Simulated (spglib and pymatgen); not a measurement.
Nb$_{6}$Co$_{7}$ structure problem

An unreduced description of a crystal follows.

```xyz
13
Lattice="-2.4489 1.4138 -17.4513 2.4489 1.4138 8.7256 4.8977 -2.8277 8.7256" Properties=species:S:1:pos:R:3 pbc="T T T"
Co     2.2870    -0.5195     2.2237
Co     3.5005     0.1811    -1.7536
Co     1.0735     0.1811    -1.7536
Co     1.0517     0.1685    -6.5019
Co     5.9712    -1.2453    10.9494
Co     2.2870     0.8817     0.2351
Co    -0.1618     0.8691   -10.4792
Nb     4.7359    -0.5321     8.6880
Nb    -0.1618     2.2955    -8.2175
Nb     2.2871     0.8817    -4.0940
Nb     4.7359    -0.5321     3.2598
Nb     2.2871     0.8817     4.5644
Nb     4.7359    -0.5321     5.9362
```

### Question
Find the space group, the conventional cell and the occupied Wyckoff positions.

### Answer
Trigonal, point group -3m, Pearson symbol hR13; the primitive cell holds 13 atoms. Sites, in one of the equivalent choices of origin:

Space group R-3m, hexagonal axes (No. 166); a = b = 4.898 Å, c = 26.177 Å, α = β = 90.00°, γ = 120.00°

```tsv
atom	site	symmetry	x	y	z
Nb	6c	3m	0.0000	0.0000	0.1654
Nb	6c	3m	0.0000	0.0000	0.3438
Nb	6c	3m	0.0000	0.0000	0.4489
Co	3a	-3m	0.0000	0.0000	0.0000
Co	18h	.m	0.3304	0.1652	0.0760
```

Coordinates from mp-7250 of the Materials Project (computed, not measured). By spglib and pymatgen, symprec 0.01 Å.
